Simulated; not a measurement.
**Worked example: self-consistent single point of a (001) slab of TlCuF3 (parent structure as set up here; 20 atoms in the cell) in the unnamed code**

Method of the run: LDA (PW92), default PAW files made with PBE (plane waves; the unnamed code).

Input:

Input for the unnamed code:
```yaml
# CuTlF3
crystal:
  lattice:
    - [5.487464, 0.000000, 0.000000]
    - [-2.743732, 4.752284, 0.000000]
    - [0.000000, 0.000000, 22.389800]
  atoms:
    - { symbol: Tl, position: [0.333333, 0.666667, 0.419705] }
    - { symbol: Tl, position: [0.666667, 0.333333, 0.312642] }
    - { symbol: Tl, position: [0.333333, 0.666667, 0.633829] }
    - { symbol: Tl, position: [0.666667, 0.333333, 0.526767] }
    - { symbol: Cu, position: [0.000000, 0.000000, 0.473233] }
    - { symbol: Cu, position: [0.000000, 0.000000, 0.366171] }
    - { symbol: Cu, position: [0.000000, 0.000000, 0.687358] }
    - { symbol: Cu, position: [0.000000, 0.000000, 0.580295] }
    - { symbol: F, position: [0.146200, 0.292399, 0.312642] }
    - { symbol: F, position: [0.707601, 0.853801, 0.312642] }
    - { symbol: F, position: [0.146200, 0.853801, 0.312642] }
    - { symbol: F, position: [0.853801, 0.707601, 0.419705] }
    - { symbol: F, position: [0.292399, 0.146200, 0.419705] }
    - { symbol: F, position: [0.853801, 0.146200, 0.419705] }
    - { symbol: F, position: [0.146200, 0.292399, 0.526767] }
    - { symbol: F, position: [0.707601, 0.853801, 0.526767] }
    - { symbol: F, position: [0.146200, 0.853801, 0.526767] }
    - { symbol: F, position: [0.853801, 0.707601, 0.633829] }
    - { symbol: F, position: [0.292399, 0.146200, 0.633829] }
    - { symbol: F, position: [0.853801, 0.146200, 0.633829] }
basis:
  ecutwfc: 420.0
kpoints:
  mp_grid: { grid: [4, 4, 1] }
hamiltonian:
  xc: lda
  pseudopotentials: { kind: paw }
scf:
  occupations: { method: gaussian, width: 0.1 }
output:
  forces: true
  eigenvalues: true
  stress: true
```

Log, with long lists cut:

```
WARN the atoms were moved onto the symmetric positions of the space group found under crystal.symmetry.tolerance 1.0e-5 (fractional …
WARN dft: RAYON_NUM_THREADS=1 ignored (pool sized by the plan → 1); use --threads N
Pseudopotentials: kind: paw
Pseudopotential: Tl, paw, valence charge 13
Pseudopotential: Cu, paw, valence charge 19
Pseudopotential: F, paw, valence charge 7
Crystal: 20 atoms, lattice volume = 583.881 Å³
Basis set: ecut = 420 eV, 11397 PW (Γ)
Bands: 128, of which v1, the nominal top of the filled ones, is band 106 counted from 1 (105 counted from 0)
Symmetry: 6 space group operations
Space group: P3m1 (ITA 156), of the structure as read, at distance tolerance 8.4e-5 Å
k-points: 4 of 16 (time reversal used)
PAW frozen core: Tl, regenerated for the run's functional, and the local potential with it
PAW frozen core: Cu, regenerated for the run's functional, and the local potential with it
PAW frozen core: F, regenerated for the run's functional, and the local potential with it
Initial density: superposition of atomic densities (neutral atoms: chi_scale 0, normalization atom), corrected by the library's trained network
Initial wavefunctions: pseudopotential atomic-orbital guess
Eigensolver: davidson
Functional: x = slater, c = lda
SCF iter   1: F=—  HF=-80324.546304 eV  |F-HF|=—  |Δ(HF+E_count)|=         —  Δρ=8.87e-2  dr2=1.02e2  ethr=1.77e-3  ⟨swp⟩=6.5  Hψ=1960  notcnv=0  defer=44
all-band conjugate gradients solve this SCF's bands
preconditioner: auto → LDOS
SCF iter   2: F=—  HF=-80376.291138 eV  |F-HF|=—  |Δ(HF+E_count)|=    5.17e1  Δρ=3.62e-1  dr2=2.05e3  ethr=1.77e-3  ⟨swp⟩=4.0  Hψ=1245  notcnv=0  defer=49  recentre
SCF iter   3: F=—  HF=-80325.176844 eV  |F-HF|=—  |Δ(HF+E_count)|=    5.11e1  Δρ=1.20e-1  dr2=8.37e1  ethr=1.77e-3  ⟨swp⟩=3.0  Hψ=1190  notcnv=0  defer=55
SCF iter   4: F=—  HF=-80323.776334 eV  |F-HF|=—  |Δ(HF+E_count)|=    1.40e0  Δρ=7.54e-2  dr2=3.20e1  ethr=1.77e-3  ⟨swp⟩=2.0  Hψ=609  notcnv=0  defer=55
SCF iter   5: F=—  HF=-80323.488221 eV  |F-HF|=—  |Δ(HF+E_count)|=   2.88e-1  Δρ=6.31e-2  dr2=3.02e1  ethr=1.77e-3  ⟨swp⟩=1.5  Hψ=594  notcnv=0  defer=55
   [... lines left out ...]
SCF iter  28: F=—  HF=-80323.089669 eV  |F-HF|=—  |Δ(HF+E_count)|=   9.63e-7  Δρ=1.35e-5  dr2=1.15e-6  ethr=2.52e-9  ⟨swp⟩=1.5  Hψ=491  notcnv=0  defer=48
SCF iter  29: F=—  HF=-80323.089670 eV  |F-HF|=—  |Δ(HF+E_count)|=   4.80e-7  Δρ=1.50e-5  dr2=1.42e-6  ethr=5.41e-10  ⟨swp⟩=1.8  Hψ=528  notcnv=0  defer=48
SCF iter  30: F=—  HF=-80323.089670 eV  |F-HF|=—  |Δ(HF+E_count)|=   4.61e-7  Δρ=7.15e-6  dr2=4.01e-7  ethr=5.41e-10  ⟨swp⟩=1.0  Hψ=459  notcnv=0  defer=48
SCF iter  31: F=—  HF=-80323.089670 eV  |F-HF|=—  |Δ(HF+E_count)|=   8.51e-8  Δρ=1.13e-5  dr2=1.01e-6  ethr=1.89e-10  ⟨swp⟩=1.2  Hψ=465  notcnv=0  defer=48  recentre
SCF iter  32: F=—  HF=-80323.089670 eV  |F-HF|=—  |Δ(HF+E_count)|=   4.21e-9  Δρ=5.30e-6  dr2=1.44e-7  ethr=1.89e-10  ⟨swp⟩=1.0  Hψ=459  notcnv=0  defer=48
SCF iter  33: F=-80323.089670 eV  HF=-80323.089670 eV  |F-HF|=1.63e-8  |Δ(HF+E_count)|=   1.09e-8  Δρ=1.63e-6  dr2=3.23e-8  ethr=4.72e-11  ⟨swp⟩=14.2  Hψ=2127  notcnv=0
SCF 1 converged in 33 iterations: F = -80323.089670 eV  dr2 = 3.23e-8
SCF converged after 33 iterations
Free energy (F): -80323.089670 eV
Harris-Foulkes:  -80323.089670 eV  (|F-HF|=1.63e-8)
Internal energy: -80322.894212 eV  (E = F + TS)
E sigma→0 (E₀):  -80322.991941 eV
Entropy (-TS):   -0.195458 eV (-9.773 meV/atom)
Fermi energy:    0.785470 eV
--- Per-component energies (eV) ---
  E_band       = -3803.587975
  E_kinetic    = 5000.881613
  E_local      = -227580.632387  (includes V_loc(G=0)·N_el)
  E_nonlocal   = 3806.628038
  E_hartree    = 110458.052988
  E_xc         = -2208.425480
  E_vxc        = -2245.599681  (∫ρ·V_xc dr)
  E_paw        = -48091.373733  (= ΣΔE_a)
  E_vpaw       = -3701.007328  (= ΣTr[D̂ρ^β])
  E_aug_tail   = 0.023771  (compensation charges beyond the density's cutoff)
  E_ewald      = 78289.359559
  E_core_change = 2.591418  (= ΣΔE_core)
  E_smearing   = -0.195458  (= −TS)
  E_closure    = 0.000000  (closes the sum)
  Σ components = -80323.089670   (vs F -80323.089670, Δ=0.00e0)
--- Forces (eV/Å), atoms counted from 1 ---
  atom   1  Tl    -0.00000000     0.00000000    -0.71772064
  atom   2  Tl     0.00000000    -0.00000000    -0.28430275
  atom   3  Tl    -0.00000000     0.00000000    -0.14919088
  atom   4  Tl     0.00000000    -0.00000000    -0.07451903
  atom   5  Cu    -0.00000000     0.00000000     0.13736586
  atom   6  Cu     0.00000000    -0.00000000    -4.84121729
  atom   7  Cu     0.00000000     0.00000000     3.38657537
  atom   8  Cu    -0.00000000     0.00000000     0.07948178
  atom   9  F     -0.00000000     1.22144897     0.38670138
  atom  10  F     -1.05780584    -0.61072449     0.38670138
  atom  11  F      1.05780584    -0.61072449     0.38670138
  atom  12  F      0.00000000    -3.17966001    -0.17297762
  atom  13  F      2.75366635     1.58983001    -0.17297762
  atom  14  F     -2.75366635     1.58983001    -0.17297762
  atom  15  F     -0.00000000     3.63536190     0.11598463
  atom  16  F     -3.14831576    -1.81768095     0.11598463
  atom  17  F      3.14831576    -1.81768095     0.11598463
  atom  18  F     -0.00000000    -3.61530820     0.49080320
   [... lines left out ...]
  max |Σ_I F_I| component: 1.99e-3 eV/Å
--- Stress (GPa, compression-positive) ---
        7.562723       0.000000      -0.000000
       -0.000000       7.562723       0.000000
       -0.000000       0.000000       8.593667
  P = ⅓ Tr σ = 7.9064 GPa (79.064 kbar)
  The stress holds the Pulay correction. Without it, at fixed plane waves, as pw.x and ABINIT print it: P = 7.5465 GPa
--- Band table (eV) ---
  k-point 0: bands = ["-111.6482", "-110.9247", "-110.8951", "-109.5762", "-69.5596", "-69.4105", "-69.4105", "-68.9862", "-68.9081", "-68.7002", "-68.7002", "-68.6728", "-68.6728", "-67.5816", "-67.3962", "-67.3962", "-23.7816", "-23.4435", [...]
  k-point 1: bands = ["-111.6482", "-110.9247", "-110.8951", "-109.5762", "-69.5595", "-69.4105", "-69.4105", "-68.9862", "-68.9081", "-68.7002", "-68.7002", "-68.6728", "-68.6728", "-67.5816", "-67.3962", "-67.3962", "-23.7500", "-23.4152", [...]
  k-point 2: bands = ["-111.6483", "-110.9247", "-110.8951", "-109.5762", "-69.5595", "-69.4105", "-69.4105", "-68.9862", "-68.9081", "-68.7002", "-68.7002", "-68.6728", "-68.6728", "-67.5816", "-67.3962", "-67.3962", "-23.7160", "-23.3845", [...]
  k-point 3: bands = ["-111.6482", "-110.9247", "-110.8951", "-109.5762", "-69.5595", "-69.4105", "-69.4105", "-68.9862", "-68.9081", "-68.7002", "-68.7002", "-68.6728", "-68.6728", "-67.5816", "-67.3962", "-67.3962", "-23.7162", "-23.3847", [...]
```

The run converged in 33 iterations.

The starting cell was generated: these elements placed on a structure prototype, without a prior relaxation; it need not be a known phase or ordering of this composition. The slab is cut from that crystal, and its faces are unrelaxed. Its lattice was rescaled in the plane by a random factor within 2.5 % of one. Spin-orbit coupling is off. Spin polarisation is off, so a magnetic state, if there is one, cannot be reached. The two faces of this cut differ, and no dipole correction was used. Forces in this geometry exceed 1 eV/Å.

Cost on one core of a shared machine: roughly 70 s.
